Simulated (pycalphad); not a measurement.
All values are pycalphad results on the COST 507 light-alloy database (1999) (1 atm), not direct measurements. The database dates from 1999; later assessments differ in places, in temperatures and in the compounds included. Amounts are mole fractions of atoms.

Q: Give the equilibrium state of Al-47.55Sn-6.604Zn (wt.%) at 547 °C.

A: FCC_A1, fraction 0.588, with 0.63 Sn, 4.7 Zn wt.%; LIQUID, fraction 0.412, with 74.0 Sn, 7.7 Zn wt.%.

Q: Give the equilibrium state of Al-47.55Sn-6.604Zn (wt.%) at 107 °C.

A: 
```
T = 380.00 K, P = 101325 Pa, N = 1 mol of atoms
G = -12878 J/mol, H = 2312 J/mol, S = 39.97 J/(mol K)  (SER reference)
chemical potentials (J/mol): Al -11068, Sn -19746, Zn -16088
phase             fraction      x(Al)      x(Sn)      x(Zn)
FCC_A1              0.7875     0.9801   9.08e-07     0.0199
BCT_A5              0.1829     0.0015     0.9952     0.0033
HCP_ZN              0.0296     0.0013   4.86e-05     0.9986
```

FCC_A1 is fcc; HCP_ZN is hcp (Zn); BCT_A5 is bct (Sn).
